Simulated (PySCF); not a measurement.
Gas-phase reaction: 2 GaCl2 + CCl → 2 GaCl + CCl3

Method: PySCF energies (xtb for GFN2) plus ideal-gas RRHO corrections (1 bar). † marks an energy on the PBE0/def2-TZVP geometry and frequencies; other levels use their own. 6-31G* has spherical d functions here. Open shells (unrestricted): GaCl2 (multiplicity 2), CCl (multiplicity 2, electronic degeneracy 4), CCl3 (multiplicity 2); the rest are closed-shell singlets. GFN2 has no spin-polarisation term. Spin-orbit splitting is ignored; it lowers the true energy and changes the entropy of CCl. Ga: all electrons, no relativistic terms. GaCl2: computed as isolated molecules; such fragments, hydroxides, amides, oligomers or adducts are transient or little studied in the gas. The harmonic model lacks anharmonicity and excited electronic states, which grow with temperature; levels with a mode under 35 cm⁻¹ are left out. Soft modes under 120 cm⁻¹ make the harmonic entropy rough for GaCl2.

ΔH° and ΔS° at 298 K: BLYP/def2-TZVP† -205 kJ, -48 J/K; GFN2-xTB -228 kJ, -57 J/K; HF/6-31G* -71 kJ, -47 J/K; HF/def2-TZVP† -49 kJ, -48 J/K; PBE/def2-SVP -212 kJ, -50 J/K.

Task: With the heat capacities included, give log10 K (1 bar) at 500, 800, 1000, 1200, 1600 K from BLYP/def2-TZVP†, GFN2-xTB, HF/6-31G*, HF/def2-TZVP†, PBE/def2-SVP.

Result: 
| T (K) | BLYP/def2-TZVP† | GFN2-xTB | HF/6-31G* | HF/def2-TZVP† | PBE/def2-SVP |
|---|---|---|---|---|---|
| 500 | 18.9 | 20.9 | 4.9 | 2.6 | 19.5 |
| 800 | 10.9 | 11.9 | 2.1 | 0.7 | 11.2 |
| 1000 | 8.2 | 9.0 | 1.2 | 0.0 | 8.4 |
| 1200 | 6.4 | 7.0 | 0.6 | -0.4 | 6.6 |
| 1600 | 4.2 | 4.5 | -0.2 | -0.9 | 4.3 |
